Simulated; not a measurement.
Space group Fm-3m (No. 225); a = b = c = 4.8558 Å, α = β = γ = 90.00°

```json
[
 {"atom": "Si", "site": "4a", "symmetry": "m-3m", "x": "0.0000", "y": "0.0000", "z": "0.0000"},
 {"atom": "Ru", "site": "4b", "symmetry": "m-3m", "x": "0.5000", "y": "0.5000", "z": "0.5000"}
]
```

Problem. Compute the powder pattern for Fe Kα radiation (λ = 1.93735 Å).

Solution. Simulated powder pattern, Fe Kα, λ = 1.93735 Å (kinematic, ideal powder, no thermal factors, no anomalous dispersion; the 30 strongest lines at most, above 1 %, up to 2θ = 90°):

```csv
2θ (°),I/Imax (%),hkl
40.43,66,(111)
47.03,100,(200)
68.70,65,(220)
82.85,26,(311)
87.43,24,(222)
```

Cell and atoms are relaxed ones (r2SCAN, not spin-polarised, no dispersion term). The cell is a decorated prototype, which may or may not be a known phase. (spglib and pymatgen; tolerance 0.01 Å.)
